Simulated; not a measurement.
Subject: the formation energy of AlP (P6₂22) from the elements. Reaction: P (black phosphorus) + Al (fcc) → AlP (P6₂22). The sign is products less reactants. The value is per atom of the solid.

AlP (P6₂22), 6 atoms in the cell; this is a structure built by hand that this text hasn't matched to a measured one, k-point mesh 12×12×4 on the run's own vectors.
```
CELL_PARAMETERS angstrom
      3.80316     0.00000     0.00000
     -1.90158     3.29363     0.00000
      0.00000     0.00000     8.61892
ATOMIC_POSITIONS crystal
  Al 0.50041 0.00000 0.66667
  Al 0.00000 0.50041 0.33333
  Al 0.49959 0.49959 0.00000
  P  0.50031 0.00000 0.16667
  P  0.00000 0.50031 0.83333
  P  0.49969 0.49969 0.50000
```

P (black phosphorus, Cmce), 4 atoms in the cell, k-point mesh 10×8×10 on the run's own vectors. Conventional cell: a = 3.3227 Å, b = 10.1944 Å, c = 4.1607 Å, α = β = γ = 90.00°.

Al (fcc, Fm-3m), 1 atom in the cell, k-point mesh 26×26×26 on the run's own vectors. Conventional cell: a = b = c = 3.983 Å, α = β = γ = 90.00°.

Computed with an electronic-structure code (plane waves, PAW), the program's default PAW set, cutoff 420 eV. The structures are at rest with PBE+D3(BJ); other levels are single points on them. HSE06 runs on coarser k-point meshes, mended by the PBE difference between the two meshes. Some cells are metallic or hold partly filled levels, where a hybrid on a coarse mesh is less sure. Neutral cells; Fermi-Dirac smearing of at most 0.10 eV in the solids, energies taken to zero width. The lattices are those relaxed with PBE+D3(BJ), so at other levels the solids can be strained, which adds to the spread. A dispersion term (D3(BJ), or D4 for r2SCAN) was computed beside these levels and is taken off wherever the name lacks it. No zero-point or thermal terms. No structure search was made; lower ones may exist.

Task: Estimate the value that PBE+D3(BJ) returns for this input.

Result: -0.41 eV/atom, for P (black phosphorus) + Al (fcc) → AlP (P6₂22).

Task: List the value at the remaining levels and say how far they part.

Result: 
```json
[
 {"Level": "HSE06", "value (eV/atom)": "-0.53", "less PBE+D3(BJ)": "-0.12"}
]
```

The levels shown span 0.12 eV/atom, from HSE06 (-0.53) to PBE+D3(BJ) (-0.41).

The program is a code for electronic structure.
